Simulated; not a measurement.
Dissociation curve of SMILES O=CO (CH2O2), singlet. The C2–H5 bond (C2 also carries O, O; H5 carries nothing else) is stretched with both fragments frozen at the PBE0/def2-TZVP optimised geometry.

Computed with: RKS-PBE = restricted PBE/cc-pVTZ run with an electronic-structure code; UKS-PBE = unrestricted PBE/cc-pVTZ; RKS-CAM-B3LYP = restricted CAM-B3LYP/cc-pVTZ run with an electronic-structure code; MRCISD+Q = unnamed code with FIC MRCISD+Q on CASSCF(2,2)/cc-pVTZ, frozen core.

Energies relative to the lowest point of each curve near equilibrium, in eV; the last columns give the difference from MRCISD+Q:

```json
[
 {"R / Å": "0.87", "RKS-PBE": "1.404", "UKS-PBE": "1.404", "RKS-CAM-B3LYP": "1.321", "MRCISD+Q": "1.319", "RKS-PBE − MRCISD+Q": "0.084", "UKS-PBE − MRCISD+Q": "0.084", "RKS-CAM-B3LYP − MRCISD+Q": "0.002"},
 {"R / Å": "0.94", "RKS-PBE": "0.598", "UKS-PBE": "0.598", "RKS-CAM-B3LYP": "0.539", "MRCISD+Q": "0.533", "RKS-PBE − MRCISD+Q": "0.064", "UKS-PBE − MRCISD+Q": "0.064", "RKS-CAM-B3LYP − MRCISD+Q": "0.006"},
 {"R / Å": "1.00", "RKS-PBE": "0.217", "UKS-PBE": "0.217", "RKS-CAM-B3LYP": "0.179", "MRCISD+Q": "0.174", "RKS-PBE − MRCISD+Q": "0.043", "UKS-PBE − MRCISD+Q": "0.043", "RKS-CAM-B3LYP − MRCISD+Q": "0.005"},
 {"R / Å": "1.04", "RKS-PBE": "0.079", "UKS-PBE": "0.079", "RKS-CAM-B3LYP": "0.056", "MRCISD+Q": "0.053", "RKS-PBE − MRCISD+Q": "0.026", "UKS-PBE − MRCISD+Q": "0.026", "RKS-CAM-B3LYP − MRCISD+Q": "0.003"},
 {"R / Å": "1.05", "RKS-PBE": "0.056", "UKS-PBE": "0.056", "RKS-CAM-B3LYP": "0.037", "MRCISD+Q": "0.034", "RKS-PBE − MRCISD+Q": "0.022", "UKS-PBE − MRCISD+Q": "0.022", "RKS-CAM-B3LYP − MRCISD+Q": "0.003"},
 {"R / Å": "1.10", "RKS-PBE": "0.000", "UKS-PBE": "0.000", "RKS-CAM-B3LYP": "0.000", "MRCISD+Q": "0.000", "RKS-PBE − MRCISD+Q": "0.000", "UKS-PBE − MRCISD+Q": "0.000", "RKS-CAM-B3LYP − MRCISD+Q": "0.000"},
 {"R / Å": "1.14", "RKS-PBE": "0.013", "UKS-PBE": "0.013", "RKS-CAM-B3LYP": "0.029", "MRCISD+Q": "0.031", "RKS-PBE − MRCISD+Q": "-0.019", "UKS-PBE − MRCISD+Q": "-0.019", "RKS-CAM-B3LYP − MRCISD+Q": "-0.002"},
 {"R / Å": "1.16", "RKS-PBE": "0.035", "UKS-PBE": "0.035", "RKS-CAM-B3LYP": "0.059", "MRCISD+Q": "0.063", "RKS-PBE − MRCISD+Q": "-0.028", "UKS-PBE − MRCISD+Q": "-0.028", "RKS-CAM-B3LYP − MRCISD+Q": "-0.004"},
 {"R / Å": "1.19", "RKS-PBE": "0.084", "UKS-PBE": "0.084", "RKS-CAM-B3LYP": "0.121", "MRCISD+Q": "0.126", "RKS-PBE − MRCISD+Q": "-0.043", "UKS-PBE − MRCISD+Q": "-0.043", "RKS-CAM-B3LYP − MRCISD+Q": "-0.005"},
 {"R / Å": "1.26", "RKS-PBE": "0.257", "UKS-PBE": "0.257", "RKS-CAM-B3LYP": "0.325", "MRCISD+Q": "0.334", "RKS-PBE − MRCISD+Q": "-0.077", "UKS-PBE − MRCISD+Q": "-0.077", "RKS-CAM-B3LYP − MRCISD+Q": "-0.009"},
 {"R / Å": "1.35", "RKS-PBE": "0.560", "UKS-PBE": "0.560", "RKS-CAM-B3LYP": "0.672", "MRCISD+Q": "0.681", "RKS-PBE − MRCISD+Q": "-0.122", "UKS-PBE − MRCISD+Q": "-0.122", "RKS-CAM-B3LYP − MRCISD+Q": "-0.010"},
 {"R / Å": "1.48", "RKS-PBE": "1.072", "UKS-PBE": "1.072", "RKS-CAM-B3LYP": "1.253", "MRCISD+Q": "1.254", "RKS-PBE − MRCISD+Q": "-0.182", "UKS-PBE − MRCISD+Q": "-0.182", "RKS-CAM-B3LYP − MRCISD+Q": "-0.001"},
 {"R / Å": "1.65", "RKS-PBE": "1.765", "UKS-PBE": "1.765", "RKS-CAM-B3LYP": "2.042", "MRCISD+Q": "2.007", "RKS-PBE − MRCISD+Q": "-0.242", "UKS-PBE − MRCISD+Q": "-0.242", "RKS-CAM-B3LYP − MRCISD+Q": "0.035"},
 {"R / Å": "1.82", "RKS-PBE": "2.412", "UKS-PBE": "2.412", "RKS-CAM-B3LYP": "2.791", "MRCISD+Q": "2.682", "RKS-PBE − MRCISD+Q": "-0.269", "UKS-PBE − MRCISD+Q": "-0.269", "RKS-CAM-B3LYP − MRCISD+Q": "0.109"},
 {"R / Å": "1.99", "RKS-PBE": "2.988", "UKS-PBE": "2.988", "RKS-CAM-B3LYP": "3.469", "MRCISD+Q": "3.242", "RKS-PBE − MRCISD+Q": "-0.254", "UKS-PBE − MRCISD+Q": "-0.254", "RKS-CAM-B3LYP − MRCISD+Q": "0.227"},
 {"R / Å": "2.21", "RKS-PBE": "3.620", "UKS-PBE": "3.619", "RKS-CAM-B3LYP": "4.232", "MRCISD+Q": "3.787", "RKS-PBE − MRCISD+Q": "-0.167", "UKS-PBE − MRCISD+Q": "-0.168", "RKS-CAM-B3LYP − MRCISD+Q": "0.445"},
 {"R / Å": "2.44", "RKS-PBE": "4.155", "UKS-PBE": "4.028", "RKS-CAM-B3LYP": "4.900", "MRCISD+Q": "4.164", "RKS-PBE − MRCISD+Q": "-0.009", "UKS-PBE − MRCISD+Q": "-0.136", "RKS-CAM-B3LYP − MRCISD+Q": "0.736"},
 {"R / Å": "2.71", "RKS-PBE": "4.641", "UKS-PBE": "4.251", "RKS-CAM-B3LYP": "5.537", "MRCISD+Q": "4.419", "RKS-PBE − MRCISD+Q": "0.222", "UKS-PBE − MRCISD+Q": "-0.167", "RKS-CAM-B3LYP − MRCISD+Q": "1.119"},
 {"R / Å": "2.99", "RKS-PBE": "5.016", "UKS-PBE": "4.349", "RKS-CAM-B3LYP": "6.060", "MRCISD+Q": "4.550", "RKS-PBE − MRCISD+Q": "0.465", "UKS-PBE − MRCISD+Q": "-0.201", "RKS-CAM-B3LYP − MRCISD+Q": "1.510"},
 {"R / Å": "3.35", "RKS-PBE": "5.352", "UKS-PBE": "4.399", "RKS-CAM-B3LYP": "6.573", "MRCISD+Q": "4.623", "RKS-PBE − MRCISD+Q": "0.730", "UKS-PBE − MRCISD+Q": "-0.223", "RKS-CAM-B3LYP − MRCISD+Q": "1.951"},
 {"R / Å": "3.80", "RKS-PBE": "5.615", "UKS-PBE": "4.421", "RKS-CAM-B3LYP": "7.030", "MRCISD+Q": "4.652", "RKS-PBE − MRCISD+Q": "0.962", "UKS-PBE − MRCISD+Q": "-0.232", "RKS-CAM-B3LYP − MRCISD+Q": "2.377"}
]
```

RKS-PBE is furthest from MRCISD+Q at 3.80 (0.962 eV, above); its mean absolute difference over the points is 0.192 eV.

UKS-PBE is furthest from MRCISD+Q at 1.82 (-0.269 eV, below); its mean absolute difference over the points is 0.124 eV.

RKS-CAM-B3LYP is furthest from MRCISD+Q at 3.80 (2.377 eV, above); its mean absolute difference over the points is 0.408 eV.

The restricted form behind RKS-PBE, RKS-CAM-B3LYP keeps the bonding electrons paired and can't separate into open-shell fragments. The unrestricted determinant behind UKS-PBE is spin-contaminated at 2.21 to 3.80 Å (<S²> up to 1.0, against 0.00 for a pure singlet).
